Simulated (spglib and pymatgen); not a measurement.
Total pair distribution g(r) of the ideal crystal, all pairs weighted alike, broadened by a Gaussian of σ = 0.08 Å:

```tsv
r (Å)	g(r)
2.2	0.00
2.3	0.01
2.4	0.35
2.5	2.23
2.6	2.97
2.7	0.83
2.8	0.05
2.9	0.00
3.0	0.00
3.1	0.01
3.2	0.27
3.3	2.27
3.4	4.34
3.5	2.04
3.6	0.27
3.7	0.25
3.8	1.24
3.9	2.46
4.0	2.71
4.1	2.34
4.2	1.00
4.3	0.76
4.4	1.08
4.5	0.36
4.6	0.03
4.7	0.00
4.8	0.00
4.9	0.00
5.0	0.02
5.1	0.39
5.2	1.43
5.3	1.10
5.4	0.49
5.5	1.24
5.6	1.50
5.7	1.58
5.8	1.27
5.9	1.34
6.0	1.33
```

To which candidate does the pair distribution belong?
A. TlS, I4/mcm (No. 140), a = b = 7.8636 Å, c = 6.9123 Å, α = β = γ = 90.00°
B. Tl2O3, Ia-3 (No. 206), a = b = c = 10.6173 Å, α = β = γ = 90.00°
C. SiS2, P2₁/c (No. 14), a = 7.4453 Å, b = 7.6284 Å, c = 15.0985 Å, α = γ = 90.00°, β = 101.88°
D. Tl2S, R3, hexagonal axes (No. 146), a = b = 12.6154 Å, c = 19.1093 Å, α = β = 90.00°, γ = 120.00°

A, TlS, I4/mcm (No. 140), a = b = 7.8636 Å, c = 6.9123 Å, α = β = γ = 90.00°

Other candidates: SiS2, DFT-relaxed, Materials Project mp-1194773; Tl2O3, DFT-relaxed, Materials Project mp-1658; Tl2S, DFT-relaxed, Materials Project mp-556516.

Structure: Materials Project mp-322, relaxed with DFT. Worked out with spglib and pymatgen to 0.01 Å.
